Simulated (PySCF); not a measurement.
Series: H2E=E'H2. All species are isolated molecules in the gas phase. One relaxed conformer stands for each flexible species; it need not be the lowest. Strings in code marks are SMILES.

The hole reorganisation energy (four-point) from two functionals at the same geometries (CAM-B3LYP-D3(BJ)/def2-TZVP), both in PySCF: PBE-D3(BJ)/def2-TZVP and CAM-B3LYP-D3(BJ)/def2-TZVP. 

| species | CAM-B3LYP-D3(BJ)/def2-TZVP (eV) |
|---|---|
| `C=[SiH2]` | 0.316 |
| `[CH2]=[GeH2]` | 0.331 |
| `[SiH2]=[SiH2]` | 0.281 |

What does PBE-D3(BJ)/def2-TZVP give for each?


- `C=[SiH2]`: 0.287
- `[CH2]=[GeH2]`: 0.302
- `[SiH2]=[SiH2]`: 0.258
Over these rows, drawn at random from the members with no instability flagged (it was tested for open shells, ions and some series alone), PBE minus CAM-B3LYP-D3(BJ): mean -0.027 eV, from -0.029 eV to -0.023 eV.
